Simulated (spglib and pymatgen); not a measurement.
# Nd4Se3O4 in Amm2

Space group Amm2 (No. 38); a = 8.466 Å, b = 4.017 Å, c = 12.957 Å, α = β = γ = 90.00°

```
atom  site  symmetry       x       y       z
----  ----  --------  ------  ------  ------
Nd      4c       .m.  0.2376  0.0000  0.6834
Nd      2a       mm2  0.0000  0.0000  0.0014
Nd      2b       mm2  0.5000  0.5000  0.5169
Se      4c       .m.  0.3518  0.0000  0.3551
Se      2a       mm2  0.0000  0.0000  0.3146
O       4c       .m.  0.2443  0.0000  0.0881
O       2a       mm2  0.0000  0.0000  0.5889
O       2b       mm2  0.5000  0.5000  0.1148
```

Question: How many optical modes are there at Γ, of which symmetry, and which show in IR and Raman spectra?

Answer: Point group mm2, 11 atoms in the primitive cell, 33 modes. Γ = 11A1 + 3A2 + 11B1 + 8B2. Acoustic: A1 + B1 + B2. IR active: 10A1 + 10B1 + 7B2. Raman active: 10A1 + 3A2 + 10B1 + 7B2. Silent: none. (Labels as in phonopy's character tables, standard setting.)

Structure: Materials Project mp-553278, relaxed with DFT. By spglib and pymatgen, symprec 0.01 Å.
